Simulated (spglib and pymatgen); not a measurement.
Film: TmBrO, P4/nmm, origin choice 1 (No. 129), a = b = 3.7646 Å, c = 8.5168 Å, α = β = γ = 90.00°.

Substrate: ZnO, P6₃mc (No. 186), a = b = 3.2373 Å, c = 5.2221 Å, α = β = 90.00°, γ = 120.00°; face (001).

Question: Find a small coincidence cell for low-index faces of TmBrO on ZnO (001), and its misfit.

Answer: One answer among several that fit: lattice matching after Zur and McGill, cells up to 250 Å², about 3 % in length and 1 % in angle, strain as put on the film; geometry alone, chemistry at the interface ignored.

| film face | film meshes | substrate meshes | area (Å²) | side 1 (Å) | side 2 (Å) | angle (°) | strain 1 (%) | strain 2 (%) |
|---|---|---|---|---|---|---|---|---|
| (001) | 12 | 19 | 172.5 | 8.57 | 20.22 | 84.8 | +1.8 | -0.3 |
| (100) | 4 | 14 | 127.1 | 8.57 | 14.84 | 90.0 | +0.6 | -1.5 |
| (110) | none | – | – | – | – | – | – | – |
| (101) | 6 | 23 | 208.8 | 11.67 | 18.02 | 82.8 | -2.5 | +1.8 |

ZnO: Coordinates from mp-2133 of the Materials Project (computed, not measured).

Coordinates from mp-754969 of the Materials Project (computed, not measured). (spglib and pymatgen; tolerance 0.01 Å.)
